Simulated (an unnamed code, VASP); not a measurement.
# Cross-check of Ca2AsF between VASP and the unnamed code

Aim: how closely do two programs agree when they are given the same cell, functional and k mesh? The cell is invented: As first built, before any earlier steps moved the atoms: it takes the Ca2NF structure with some of its atoms replaced by other elements, volume scaled by an estimate. It may not be a known or stable phase. The cell comes out of the VASP series on this material, whose earlier steps may have relaxed, scaled or displaced it; both programs get it as it stands.

Main program and level: unnamed code; plane waves, with VASP 6.6.1 beside it; relaxation of cell and atoms at revPBE.

### Step 1. Starting point

It takes space group R-3m (No. 166, trigonal). Conventional cell: a = 4.223 Å, b = 4.223 Å, c = 18.517 Å, α = 90.00°, β = 90.00°, γ = 120.00°. Nearest to As lie 6 Ca at 2.87 Å. Nearest to Ca lie 3 As at 2.87 Å and 3 F at 2.90 Å. Nearest to F lie 6 Ca at 2.90 Å. As first built, before any earlier steps moved the atoms: sites of the Ca2NF structure (space group 166) filled with other elements, volume scaled by an estimate. Farther neighbours and most contacts between anions are not listed.

Structure file:

```cif
data_structure
_symmetry_space_group_name_H-M 'R-3m:H'
_symmetry_Int_Tables_number 166
_cell_length_a 4.2227
_cell_length_b 4.2227
_cell_length_c 18.5166
_cell_angle_alpha 90.000
_cell_angle_beta 90.000
_cell_angle_gamma 120.000
_cell_volume 285.94
loop_
_atom_site_label
_atom_site_type_symbol
_atom_site_symmetry_multiplicity
_atom_site_Wyckoff_symbol
_atom_site_fract_x
_atom_site_fract_y
_atom_site_fract_z
_atom_site_occupancy
As1 As 3 a 0.00000 0.00000 0.00000 1
Ca1 Ca 6 c 0.00000 0.00000 0.25106 1
F1 F 3 b 0.33333 0.66667 0.16667 1
```

### Step 2. The unnamed code: relaxation of cell and atoms, revPBE

The unnamed code runs on its default PAW (the set named soft_2) files.

The relaxed volume is the usual yardstick between codes: its relative difference is about their pressure difference at one cell divided by the bulk modulus.

File input.yaml:

```yaml
crystal:
  lattice:
    - [2.111344234, 1.2189849389, 6.1721939829]
    - [-2.111344234, 1.2189849389, 6.1721939829]
    - [0.0, -2.4379698778, 6.1721939829]
  atoms:
    - { symbol: As, position: [0.0, 0.0, 0.0] }
    - { symbol: Ca, position: [0.251059824, 0.251059824, 0.251059824] }
    - { symbol: Ca, position: [0.748940176, 0.748940176, 0.748940176] }
    - { symbol: F, position: [0.5, 0.5, 0.5] }
hamiltonian:
  xc: revpbe
  pseudopotentials: { kind: paw }
kpoints:
  mp_grid: { grid: [6, 6, 6] }
scf:
  occupations: { method: gaussian, width: 0.05 }
relax:
  f_tol: 0.01
  max_steps: 60
  cell: { stress_tol: 0.05 }
output:
  forces: true
  stress: true
  write_density: true
  write_potential: true
  elf: true
  volumetric_format: npy
```

Command:

```sh
$ dft run input.yaml --threads 4 --pin off --max-ram 9216MiB --backend cpu --events-out ev --progress --plain --runs-dir out
```

Numbers of over 12 decimals in the logs are rounded to 6 here.

Output:

```text
basis.fft_grid_basis auto: the FFT boxes are laid along the combinations [[1, -1, 0], [0, 1, 0], [0, -1, 1]] of the cell's own vectors, 4.223, 6.636 and 4.223 Å long. The dense box has 30×45×30 points. Along the cell's own vectors, as sized, it would have 45×45×45, 2.25 times as many. Of the 12 symmetry operations that the crystal satisfies within crystal.symmetry.tolerance (time reversal apart; of a slab, those that [...]
Engine: dft, aarch64-unknown-linux-gnu
Pseudopotentials: kind: paw
Pseudopotential: As, paw, valence charge 15, recommended cutoff 420 eV (normal), As.paw
Pseudopotential: Ca, paw, valence charge 10, recommended cutoff 420 eV (normal), Ca.paw
Pseudopotential: F, paw, valence charge 7, recommended cutoff 420 eV (normal), F.paw
Functional definition: revPBE
  parameter kappa = 1.245
  parameter beta = 0.066725
  exchange = pbe_x(kappa = kappa, mu = beta*pi^2/3)
  correlation = pbe_c(beta = beta)
Crystal: 4 atoms, lattice volume = 95.312 Å³
Basis set: ecut = 420 eV, 1803 PW (Γ), FFT grids on a1−a2, a2, −a2+a3, exchange–correlation on 60×90×60 points (8 copies of the dense FFT grid, shifted against one another)
Bands: 26, of which v1, the nominal top of the filled ones, is band 21 counted from 1 (20 counted from 0)
Symmetry: 12 space group operations
Space group: R-3m (ITA 166), of the structure as read, at distance tolerance 4.6e-5 Å
k-points: 32 of 216
Non-local potential: As, projectors of the file, l = 0: 2, l = 1: 2, l = 2: 3, l = 3: 1
Non-local potential: Ca, projectors of the file, l = 0: 3, l = 1: 2, l = 2: 2
Non-local potential: F, projectors of the file, l = 0: 2, l = 1: 2, l = 2: 1
PAW form: soft (Blöchl's): semilocal exchange-correlation on the pseudo side does not see the compensation charge
PAW frozen core: As, regenerated for the run's functional, and the local potential with it (the file was generated under x = pbe(κ = 0.804, μ = 0.219515), c = pbe(β = 0.066725))
PAW frozen core: Ca, regenerated for the run's functional, and the local potential with it (the file was generated under x = pbe(κ = 0.804, μ = 0.219515), c = pbe(β = 0.066725))
PAW frozen core: F, regenerated for the run's functional, and the local potential with it (the file was generated under x = pbe(κ = 0.804, μ = 0.219515), c = pbe(β = 0.066725))
PAW one-centre angular grid: As, 590 points (default); XC on 64 Gauss nodes
PAW one-centre angular grid: Ca, 110 points (default); XC on 64 Gauss nodes
PAW one-centre angular grid: F, 110 points (default); XC on 64 Gauss nodes
Initial density: superposition of atomic densities (neutral atoms: chi_scale 0, normalization atom), corrected by the library's trained network
Initial wavefunctions: pseudopotential atomic-orbital guess
Functional: x = revpbe(κ = 1.245, μ = 0.219515), c = pbe(β = 0.066725)
SCF iter   1: F=—  HF=-9315.175922 eV  |F-HF|=—  |Δ(HF+E_count)|=         —  Δρ=3.44e-3  dr2=1.15e-2  ethr=1.77e-3  ⟨swp⟩=8.5  Hψ=4439  notcnv=0
preconditioner: auto → Resta (q_TF=auto, 2.380 Å⁻¹)  ε∞=4.9  [insulator: Δε(μ)=0.955 eV  Ē_g=7.188 eV  σ=0.050 eV  W_gap=1.00  n_scr=22 (ndim 8)  ℏωp=14.2 eV  f_vac=0.034  D(μ)=0.00/eV (n_scr^D=0)  ε∞_Penn≈4.9]
SCF iter   2: F=—  HF=-9315.175390 eV  |F-HF|=—  |Δ(HF+E_count)|=   5.32e-4  Δρ=1.93e-3  dr2=2.70e-3  ethr=2.73e-5  ⟨swp⟩=2.1  Hψ=1609  notcnv=0  defer=5
SCF iter   3: F=—  HF=-9315.175431 eV  |F-HF|=—  |Δ(HF+E_count)|=   4.07e-5  Δρ=8.85e-4  dr2=1.19e-3  ethr=6.42e-6  ⟨swp⟩=2.0  Hψ=920  notcnv=0  defer=6
SCF iter   4: F=—  HF=-9315.175580 eV  |F-HF|=—  |Δ(HF+E_count)|=   1.50e-4  Δρ=4.17e-4  dr2=2.56e-4  ethr=2.82e-6  ⟨swp⟩=2.0  Hψ=1084  notcnv=0  defer=6
SCF iter   5: F=—  HF=-9315.175619 eV  |F-HF|=—  |Δ(HF+E_count)|=   3.86e-5  Δρ=1.01e-4  dr2=1.70e-5  ethr=6.09e-7  ⟨swp⟩=2.8  Hψ=1371  notcnv=0  defer=6
SCF iter   6: F=—  HF=-9315.175654 eV  |F-HF|=—  |Δ(HF+E_count)|=   3.52e-5  Δρ=3.21e-5  dr2=1.72e-6  ethr=4.05e-8  ⟨swp⟩=2.0  Hψ=1408  notcnv=0  defer=6
SCF iter   7: F=—  HF=-9315.175655 eV  |F-HF|=—  |Δ(HF+E_count)|=   1.15e-6  Δρ=8.37e-6  dr2=1.51e-7  ethr=4.08e-9  ⟨swp⟩=2.0  Hψ=1002  notcnv=0  defer=6
SCF iter   8: F=-9315.175655 eV  HF=-9315.175655 eV  |F-HF|=6.10e-9  |Δ(HF+E_count)|=   1.58e-7  Δρ=2.64e-6  dr2=6.70e-9  ethr=2.38e-10  ⟨swp⟩=8.0  Hψ=4865  notcnv=0
SCF 1 converged in 8 iterations: F = -9315.175655 eV  dr2 = 6.70e-9
  greatest PAW one-centre occupation: 0.999 electrons in one spin orbital (limit 2), on the As atom at site 0 (counted from 0), in its partial waves of l = 2
relax step   1: F+E_penalty+E_count = -9315.17565550 eV  Δ(F+E_penalty+E_count) = +0.000e0 eV  max|allowed force component| = 1.264e-2 eV/Å  Δτ_max = 0.0000 Å  P = -0.102 GPa  Ω = 95.312 Å³  (8 SCF iters, dr2 threshold 1.00e-7 eV, accepted)
[...]
relax step   2: F+E_penalty+E_count = -9315.17573600 eV  Δ(F+E_penalty+E_count) = -8.050e-5 eV  max|allowed force component| = 3.991e-2 eV/Å  Δτ_max = 0.0045 Å  P = +0.110 GPa  Ω = 95.022 Å³  energy of the carried Pulay correction = +2.140e-4 eV  (7 SCF iters, dr2 threshold 3.01e-8 eV, rejected (line search))
[...]
relax step   3: F+E_penalty+E_count = -9315.17584819 eV  Δ(F+E_penalty+E_count) = -1.927e-4 eV  max|allowed force component| = 1.981e-3 eV/Å  Δτ_max = 0.0002 Å  P = -0.020 GPa  Ω = 95.143 Å³  energy of the carried Pulay correction = +1.245e-4 eV  (9 SCF iters, accepted)
[...]
relax step   4: F+E_penalty+E_count = -9315.17575651 eV  Δ(F+E_penalty+E_count) = +9.168e-5 eV  max|allowed force component| = 1.975e-3 eV/Å  Δτ_max = 0.0000 Å  P = -0.023 GPa  Ω = 95.143 Å³  stress off target by 3.13e-2 GPa  SCF on the basis re-selected at this cell (its energy is not comparable with the rows above)  (5 SCF iters)
basis re-selected at this cell: Δ(F+E_penalty+E_count) = +9.168e-5 eV, ΔP = -0.003 GPa vs the last step (what re-selecting the basis moved, of the pressure what is left beyond the Pulay correction that the steps carried, after the strain that the cell walked since its last selection, with what the two solves' SCF thresholds leave and, on support functions, any second-order correction that the steps lacked; it is no m [...]
SCF converged after 5 iterations
Free energy (F): -9315.175757 eV
Harris-Foulkes:  -9315.175757 eV  (|F-HF|=5.46e-12)
Internal energy: -9315.175757 eV  (E = F + TS)
E sigma→0 (E₀):  -9315.175757 eV
Fermi energy:    7.251664 eV
--- Per-component energies (eV) ---
  E_band       = -573.903088
  E_kinetic    = 867.009588
  E_local      = -4103.237139  (includes V_loc(G=0)·N_el)
  E_nonlocal   = -473.830878
  E_hartree    = 1811.412456
  E_xc         = -436.886541
  E_vxc        = -526.819002  (∫ρ·V_xc dr)
  E_paw        = -3762.132768  (= ΣΔE_a)
  E_vpaw       = 40.147308  (= ΣTr[D̂ρ^β])
  E_aug_tail   = 0.002041  (compensation charges beyond the density's cutoff)
  E_ewald      = -3217.252726
  E_core_change = -0.259790  (= ΣΔE_core)
  E_smearing   = -0.000000  (= −TS)
  E_closure    = 0.000000  (closes the sum)
  Σ components = -9315.175757   (vs F -9315.175757, Δ=0.00e0)
--- Forces (eV/Å), atoms counted from 1 ---
  atom   1  As     0.00000000     0.00000000     0.00000000
  atom   2  Ca     0.00000000     0.00000000     0.00197535
  atom   3  Ca    -0.00000000    -0.00000000    -0.00197535
  atom   4  F     -0.00000000    -0.00000000     0.00000000
  max |Σ_I F_I| component: 4.63e-18 eV/Å
--- Stress (GPa, compression-positive) ---
       -0.019031       0.000000      -0.000000
        0.000000      -0.019031      -0.000000
       -0.000000      -0.000000      -0.031269
  P = ⅓ Tr σ = -0.0231 GPa (-0.231 kbar)
--- Band table (eV; the first three rows and the last of 32) ---
  k-point 0: bands = [... 17 lower, 1.8870, 5.3525, 6.7806, 6.7806, 7.7209, 9.7689, 9.7689, 10.3785, ... 1 higher]
  k-point 1: bands = [... 17 lower, 1.8774, 5.4056, 5.9790, 6.6717, 8.2073, 9.5778, 10.1115, 10.6185, ... 1 higher]
  k-point 2: bands = [... 17 lower, 1.9691, 5.0155, 5.6115, 6.4910, 8.8183, 9.2368, 10.3891, 10.8430, ... 1 higher]
  k-point 31: bands = [... 17 lower, 2.0320, 4.5553, 6.7242, 6.7242, 9.0930, 9.6526, 10.3130, 10.3130, ... 1 higher]
--- Relaxed structure (3 steps of the walk, 2 accepted, 1 SCFs on fresh bases) ---
  F+E_penalty+E_count = -9315.17575651 eV   max|allowed force component| = 1.975e-3 eV/Å   (the final SCF, on the basis selected at the relaxed cell)
  cell:  # Å, volume = 95.1431 Å³
    - [2.110186, 1.218317, 6.168009]
    - [-2.110186, 1.218317, 6.168009]
    - [0, -2.436633, 6.168009]
  atoms:
    - { symbol: As, position: [0, 0, 0] }
    - { symbol: Ca, position: [0.251070, 0.251070, 0.251070] }
    - { symbol: Ca, position: [0.748930, 0.748930, 0.748930] }
    - { symbol: F, position: [0.5, 0.5, 0.5] }
```

Elapsed: 4.6 s, on 4 threads of Arm Neoverse V2, shared host; peak memory 0.44 GiB; 15 s of CPU time.

### Step 3. VASP: relaxation of cell and atoms, revPBE

The same cell, functional, mesh and smearing now go to VASP, with its own data sets and cutoff.

Lines of VASP's logs that name or quote its potential files are left out.

File INCAR:

```
SYSTEM = Ca2AsF
PREC = Accurate
ENCUT = 520
EDIFF = 1E-06
NELM = 100
ISMEAR = 0
SIGMA = 0.05
LREAL = .FALSE.
ALGO = Normal
GGA = RE
NBANDS = 22
LORBIT = 11
LWAVE = .FALSE.
LCHARG = .FALSE.
KPAR = 2
IBRION = 2
NSW = 60
ISIF = 3
EDIFFG = -0.01
```

File POSCAR:

```
Ca2AsF
1.0
    2.1113442340      1.2189849389      6.1721939829
   -2.1113442340      1.2189849389      6.1721939829
    0.0000000000     -2.4379698778      6.1721939829
As Ca F
1 2 1
Direct
    0.0000000000      0.0000000000      0.0000000000
    0.2510598240      0.2510598240      0.2510598240
    0.7489401760      0.7489401760      0.7489401760
    0.5000000000      0.5000000000      0.5000000000
```

File KPOINTS:

```
Automatic mesh
0
Gamma
6 6 6
0 0 0
```

PAW data sets: As, Ca_sv and F (PBE family, release 64).

Command:

```sh
$ mpirun -np 2 vasp_std
```

Output:

```text
[banner, memory and clock lines left out]
running    2 mpi-ranks, on    1 nodes
 distrk:  each k-point on    1 cores,    2 groups
 distr:  one band on    1 cores,    1 groups

 POSCAR found type information on POSCAR AsCaF
 POSCAR found :  3 types and       4 ions
|                                                                             |
|               ----> ADVICE to this user running VASP <----                  |
|                                                                             |
|     You enforced a specific xc type in the INCAR file but a different       |
|     [... a line on the potential file left out ...]
|     I HOPE YOU KNOW WHAT YOU ARE DOING!                                     |
|                                                                             |

 LDA part: xc-table for (Slater+PW92), standard interpolation
 POSCAR, INCAR and KPOINTS ok, starting setup
 FFT: planning ... GRIDC
 FFT: planning ... GRID_SOFT
 FFT: planning ... GRID
 WAVECAR not read
 entering main loop
       N       E                     dE             d eps       ncg     rms          rms(c)
DAV:   1     0.287784688072E+03    0.28778E+03   -0.15988E+04  1408   0.137E+03
DAV:   2     0.536845367617E+01   -0.28242E+03   -0.27091E+03  1594   0.379E+02
DAV:   3    -0.166611377204E+02   -0.22030E+02   -0.21822E+02  2094   0.934E+01
DAV:   4    -0.186678499957E+02   -0.20067E+01   -0.20028E+01  2474   0.196E+01
DAV:   5    -0.186955115889E+02   -0.27662E-01   -0.27658E-01  1928   0.243E+00    0.767E+00
DAV:   6    -0.173805248621E+02    0.13150E+01   -0.49164E+00  1684   0.109E+01    0.397E+00
DAV:   7    -0.172674832360E+02    0.11304E+00   -0.59674E-01  2258   0.478E+00    0.192E+00
DAV:   8    -0.172629308962E+02    0.45523E-02   -0.12065E-01  1792   0.227E+00    0.566E-01
DAV:   9    -0.172744146460E+02   -0.11484E-01   -0.27684E-02  2140   0.112E+00    0.210E-01
DAV:  10    -0.172761381972E+02   -0.17236E-02   -0.17166E-03  1796   0.269E-01    0.996E-02
DAV:  11    -0.172769528842E+02   -0.81469E-03   -0.14209E-03  1642   0.235E-01    0.198E-02
DAV:  12    -0.172769924975E+02   -0.39613E-04   -0.18455E-04  1864   0.737E-02    0.943E-03
DAV:  13    -0.172769913439E+02    0.11536E-05   -0.31999E-05  1820   0.231E-02    0.340E-03
DAV:  14    -0.172769927790E+02   -0.14351E-05   -0.39386E-06  1712   0.130E-02    0.166E-03
DAV:  15    -0.172769927643E+02    0.14667E-07   -0.88101E-07  1290   0.627E-03
   1 F= -.17276993E+02 E0= -.17276993E+02  d E =-.172770E+02
 curvature:   0.00 expect dE= 0.000E+00 dE for cont linesearch  0.000E+00
 trial: gam= 0.00000 g(F)=  0.717E-05 g(S)=  0.709E-05 ort = 0.000E+00 (trialstep = 0.100E+01)
 search vector abs. value=  0.143E-04
 reached required accuracy - stopping structural energy minimisation
```

(Part 1 of 2 ends here.)

[Lines on the potential files, build, host, timing and source positions are cut from VASP's logs without a mark.]

[Logs are printed without paths, hosts, clocks, repeated set-up lines and the standing remarks that a program may print on its own settings, such as how far it seeks lower states.]

[Hosts, paths, dates, database ids (printed as entryN), source tags and the programs' standing remarks are cut or masked in the printed files.]
